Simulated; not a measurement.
H5Si2, charge -1, singlet, at a GFN2-xTB geometry (a gas-phase anion, which may not be bound at this level); PBE/STO-3G.

The program was given this input:
Input for the program:
```yaml
crystal:
  periodic: [false, false, false]
  atoms:
    - {symbol: Si, position_ang: [-0.00976104, 0.20719031, 1.16555194]}
    - {symbol: Si, position_ang: [0.00760232, -0.11378507, -1.03666789]}
    - {symbol: H, position_ang: [-1.12804607, -0.64901443, 1.68722910]}
    - {symbol: H, position_ang: [1.12824422, -0.61446770, 1.69998357]}
    - {symbol: H, position_ang: [0.03093376, -1.29399949, -1.96731720]}
    - {symbol: H, position_ang: [-1.16363399, 0.60709433, -1.61871141]}
    - {symbol: H, position_ang: [1.16272413, 0.64271389, -1.60556086]}
basis:
  gaussian:
    orbitals: STO-3G
hamiltonian:
  xc: pbe
total_charge: -1
```

Output, abridged:

```
Functional definition: PBE
258 factors; integrals over basis functions are off by at most 3.1e-5 eV
mean field evaluation 1: about -15637.7278 eV, gradient 2.3e1 eV
mean field evaluation 2: about -15637.2445 eV, gradient 2.5e1 eV
mean field evaluation 4: about -15639.8177 eV, gradient 9.3e-1 eV
mean field evaluation 8: about -15639.7916 eV, gradient 4.5e-3 eV
mean field -15639.79164687 eV, -574.7517419911 hartree, gradient 2.1e-5 eV, S^2 0.000000; 0 other end points of the search recorded, 0 dependent functions left out
reference -15639.79166477 eV, -574.7517426487 hartree; 17, 17 occupied and 6, 6 virtual orbitals, 258 factors
Total energy: -15639.79166477 eV, -574.7517426487 hartree
```
